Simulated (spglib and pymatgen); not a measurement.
Data:

```
CaAl2SiO6
1.0
    4.87579    -4.35937     0.00000
    4.87579     4.35937     0.00000
   -1.47033     0.00000     5.11769
Ca Al Si O
2 4 2 12
Cartesian
  3.85718   1.62692   3.88484
  4.59234  -1.62692   1.32599
  5.77156  -0.85705   4.05065
  6.50672   0.85705   1.49181
  3.78186  -3.57207   3.78044
  4.51702   3.57207   1.22159
  1.72893  -0.83613   3.66580
  2.46409   0.83613   1.10696
  7.50143  -0.63996   4.48873
  8.23659   0.63996   1.92988
  5.18478  -2.40899   3.47952
  5.91994   2.40899   0.92067
  6.15557  -0.21971   0.14125
  5.42041   0.21971   2.70009
  0.15860  -0.78120   3.19856
  0.89376   0.78120   0.63971
  2.40917  -2.23984   4.08136
  3.14433   2.23984   1.52251
  2.65215  -0.09939   2.49232
  1.91698   0.09939   5.05116
```

Task: Reduce this cell to its standard setting and name the space group.

Result: Monoclinic, point group m, Pearson symbol mS40; the primitive cell holds 20 atoms. Sites, in one of the equivalent choices of origin:

Space group Cc (No. 9); a = 9.752 Å, b = 8.719 Å, c = 5.325 Å, α = γ = 90.00°, β = 106.03°

```tsv
atom	site	symmetry	x	y	z
Ca	4a	1	0.4900	0.1866	0.2409
Al	4a	1	0.2888	0.0983	0.7085
Al	4a	1	0.0008	0.0903	0.2613
Si	4a	1	0.2147	0.4041	0.2837
O	4a	1	0.0985	0.0734	0.6229
O	4a	1	0.3658	0.7237	0.3201
O	4a	1	0.3646	0.0252	0.4724
O	4a	1	0.3895	0.4104	0.3750
O	4a	1	0.1327	0.2431	0.2025
O	4a	1	0.1546	0.5114	0.0130
```

Coordinates from mp-1019587 of the Materials Project (computed, not measured). Worked out with spglib and pymatgen to 0.01 Å.
